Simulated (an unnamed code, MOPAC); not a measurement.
Molecule: BeF, charge 1, multiplicity 1. SMILES: [Be+][F]

Atoms: Be1, F2. Bonds: Be1-F2.

Bond lengths (Å) and angles (degrees) optimised at PM6 with MOPAC; MNDO with MOPAC; HF/3-21G with the unnamed code; PBE/6-31G* with the unnamed code, each started from the B3LYP-D3(BJ)/def2-TZVP structure (unnamed code) of the last column. A row stands for all coordinates that are equal there. 6-31G* holds six Cartesian d functions.

```json
[
 {"coordinate": "Be1-F2", "PM6": "1.342", "MNDO": "1.412", "HF/3-21G": "1.343", "PBE/6-31G*": "1.338", "B3LYP-D3(BJ)/def2-TZVP": "1.323"}
]
```

Mean signed difference of all 1 bond lengths from B3LYP-D3(BJ)/def2-TZVP: PM6 0.019 Å, MNDO 0.089 Å, HF/3-21G 0.020 Å, PBE/6-31G* 0.015 Å.
